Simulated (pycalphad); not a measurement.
CALPHAD calculation (pycalphad, COST 507 light-alloy database (1999)), 1 atm. No gas phase is included, though pure Zn would boil below 1177 °C. These are 1990s assessments: newer ones move some temperatures and phases. Diffusion is slow at the low end, where real alloys seldom reach equilibrium.

Problem. How does the equilibrium phase assembly of Cu-10.32Zn (at.%) change on cooling from 1177 °C to 77 °C?

Solution. 
```
T (°C)     phases above     phases below
------  ---------------  ---------------
1044.9           LIQUID  FCC_A1 + LIQUID
1031.5  FCC_A1 + LIQUID           FCC_A1
```
Changes were sought between steps of 20 K, so a narrower field can be missed.

FCC_A1 is fcc.
